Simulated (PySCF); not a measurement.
Gas-phase reaction: WO2(OH)2 + 4 HCl ⇌ WOCl4 + 3 H2O

Computed with PySCF (xtb for GFN2) and rigid-rotor harmonic-oscillator thermochemistry at 1 bar. † marks an energy on the PBE0/def2-TZVP geometry and frequencies; other levels use their own. MP2 freezes the core. All species are closed-shell singlets. B3LYP is the form with VWN-RPA correlation. W: scalar-relativistic def2 core potential, no spin-orbit coupling. MP2 isn't extrapolated to the basis-set limit. Warning, point group unlike the PBE0 one: WO2(OH)2 (GFN2-xTB).

```json
[
 {"level": "B3LYP/def2-TZVP†", "ΔH°(298 K), kJ": "-24"},
 {"level": "BLYP/def2-TZVP†", "ΔH°(298 K), kJ": "-11"},
 {"level": "GFN2-xTB", "ΔH°(298 K), kJ": "(withheld)"},
 {"level": "MP2/def2-SVP†", "ΔH°(298 K), kJ": "-16"},
 {"level": "MP2/def2-TZVPP†", "ΔH°(298 K), kJ": "-73"},
 {"level": "PBE0/def2-QZVP†", "ΔH°(298 K), kJ": "(withheld)"},
 {"level": "PBE0/def2-TZVP", "ΔH°(298 K), kJ": "(withheld)"},
 {"level": "r2SCAN/def2-TZVP†", "ΔH°(298 K), kJ": "-60"},
 {"level": "LDA/def2-TZVP†", "ΔH°(298 K), kJ": "(withheld)"}
]
```

### Question
Fill in the missing entries.

### Answer

- GFN2-xTB, ΔH°(298 K), kJ: -356
- PBE0/def2-QZVP†, ΔH°(298 K), kJ: -67
- PBE0/def2-TZVP, ΔH°(298 K), kJ: -59
- LDA/def2-TZVP†, ΔH°(298 K), kJ: -88
